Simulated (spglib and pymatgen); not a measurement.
**KPrS$_{2}$ structure problem**

A powder of KPrS₂ is trigonal.

Simulated powder pattern, Cu Kα, λ = 1.54184 Å (kinematic, ideal powder, no thermal factors, no anomalous dispersion; the 18 strongest lines at most, above 1 %, up to 2θ = 90°):

| 2θ (°) | I/Imax (%) |
|---|---|
| 12.05 | 58 |
| 24.23 | 13 |
| 24.68 | 22 |
| 25.67 | 30 |
| 29.32 | 100 |
| 31.80 | 7.0 |
| 37.70 | 15 |
| 41.02 | 35 |
| 42.84 | 35 |
| 44.66 | 14 |
| 48.21 | 7.7 |
| 49.82 | 11 |
| 52.05 | 7.5 |
| 52.76 | 18 |
| 60.81 | 10 |
| 67.61 | 13 |
| 70.22 | 15 |
| 77.23 | 10 |

Question: What lattice and cell parameters give these lines?

Answer: Centring R, a = 4.222 Å, b = 4.222 Å, c = 22.039 Å, α = 90.00°, β = 90.00°, γ = 120.00°. Lines: 12.05° (0003), 24.23° (0006), 24.68° (1 0 -1 1), 25.67° (0 1 -1 2), 29.32° (1 0 -1 4), 31.80° (0 1 -1 5), 37.70° (1 0 -1 7), 41.02° (0 1 -1 8), 42.84° (1 1 -2 0), 44.66° (1 1 -2 3), 48.21° (1 0 -1 10), 49.82° (1 1 -2 6), 52.05° (0 1 -1 11), 52.76° (0 2 -2 4), 60.81° (2 0 -2 8), 67.61° (1 1 -2 12), 70.22° (2 1 -3 4), 77.23° (1 2 -3 8). The structure behind the pattern has space group R-3m, hexagonal axes (No. 166); the lines alone need not fix it.

Structure: Materials Project mp-15782, relaxed with DFT. By spglib and pymatgen, symprec 0.01 Å.
